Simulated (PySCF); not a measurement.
Gas-phase reaction: 3 SiH₄ + 3 C₃H₄ (allene) ⇌ 3 H₂CSiH₂ + 2 C₃H₆ (cyclic)

Computed with PySCF and rigid-rotor harmonic-oscillator thermochemistry at 1 bar. † marks an energy on the PBE0/def2-TZVP geometry and frequencies; other levels use their own. MP2 and CCSD(T) freeze the core. 6-31G* has spherical d functions here. All species are closed-shell singlets. B3LYP is the form with VWN-RPA correlation. H₂CSiH₂: computed as isolated molecules; such fragments, hydroxides, amides, oligomers or adducts are transient or little studied in the gas. MP2 isn't extrapolated to the basis-set limit. CCSD(T) isn't extrapolated to the basis-set limit.

```json
[
 {"level": "B3LYP/6-31G*", "ΔH°(298 K), kJ": "[?]"},
 {"level": "B3LYP/def2-TZVP†", "ΔH°(298 K), kJ": "[?]"},
 {"level": "CCSD(T)/def2-SVP†", "ΔH°(298 K), kJ": "37"},
 {"level": "CCSD(T)/def2-TZVPP†", "ΔH°(298 K), kJ": "[?]"},
 {"level": "HF/def2-TZVP†", "ΔH°(298 K), kJ": "157"},
 {"level": "MP2/def2-SVP†", "ΔH°(298 K), kJ": "-3"},
 {"level": "PBE/def2-TZVP†", "ΔH°(298 K), kJ": "[?]"},
 {"level": "PBE0/def2-TZVP", "ΔH°(298 K), kJ": "7"}
]
```

**Question.** Fill in the missing entries.

**Answer.** 
- B3LYP/6-31G*, ΔH°(298 K), kJ: 72
- B3LYP/def2-TZVP†, ΔH°(298 K), kJ: 96
- CCSD(T)/def2-TZVPP†, ΔH°(298 K), kJ: 29
- PBE/def2-TZVP†, ΔH°(298 K), kJ: 27
